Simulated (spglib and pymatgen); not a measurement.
# BaTeW2O9 in P2₁

Space group P2₁ (No. 4); a = 5.6109 Å, b = 7.6067 Å, c = 9.0680 Å, α = γ = 90.00°, β = 90.02°

```json
[
 {"atom": "Ba", "site": "2a", "symmetry": "1", "x": "0.2418", "y": "0.1080", "z": "0.4396"},
 {"atom": "Te", "site": "2a", "symmetry": "1", "x": "0.6284", "y": "0.8629", "z": "0.1004"},
 {"atom": "W", "site": "2a", "symmetry": "1", "x": "0.7591", "y": "0.3023", "z": "0.1764"},
 {"atom": "W", "site": "2a", "symmetry": "1", "x": "0.2191", "y": "0.6189", "z": "0.2549"},
 {"atom": "O", "site": "2a", "symmetry": "1", "x": "0.7073", "y": "0.3291", "z": "0.3711"},
 {"atom": "O", "site": "2a", "symmetry": "1", "x": "0.0023", "y": "0.1500", "z": "0.1715"},
 {"atom": "O", "site": "2a", "symmetry": "1", "x": "0.5285", "y": "0.0841", "z": "0.1785"},
 {"atom": "O", "site": "2a", "symmetry": "1", "x": "0.2246", "y": "0.4758", "z": "0.4121"},
 {"atom": "O", "site": "2a", "symmetry": "1", "x": "0.4410", "y": "0.4414", "z": "0.1222"},
 {"atom": "O", "site": "2a", "symmetry": "1", "x": "0.0446", "y": "0.0085", "z": "0.8567"},
 {"atom": "O", "site": "2a", "symmetry": "1", "x": "0.0285", "y": "0.7905", "z": "0.3255"},
 {"atom": "O", "site": "2a", "symmetry": "1", "x": "0.3033", "y": "0.7783", "z": "0.0558"},
 {"atom": "O", "site": "2a", "symmetry": "1", "x": "0.4813", "y": "0.2417", "z": "0.7052"}
]
```

**Question.** How many optical modes are there at Γ, of which symmetry, and which show in IR and Raman spectra?

**Answer.** Point group 2, 26 atoms in the primitive cell, 78 modes. Γ = 39A + 39B. Acoustic: A + 2B. IR active: 38A + 37B. Raman active: 38A + 37B. Silent: none. (Labels as in phonopy's character tables, standard setting.)

**Question.** State what symmetry allows for the dielectric, piezoelectric and elastic tensors.

**Answer.** 
| Item | Value |
|---|---|
| Point group | 2 |
| Centre of inversion | no |
| Chiral (Sohncke) group | yes |
| Spontaneous polarisation | allowed, components y |
| Dielectric tensor | 4 independent; non-zero ε11, ε22, ε33, ε13 |
| Piezoelectric tensor | 8 independent; non-zero d14, d16, d21, d22, d23, d25, d34, d36 |
| Elastic tensor | 13 independent; non-zero C11, C12, C13, C15, C22, C23, C25, C33, C35, C44, C46, C55, C66 |

(Cartesian frame: b along y, a along x; Voigt indices.)

Structure: Materials Project mp-18311, relaxed with DFT. Analysis: spglib and pymatgen, 0.01 Å.
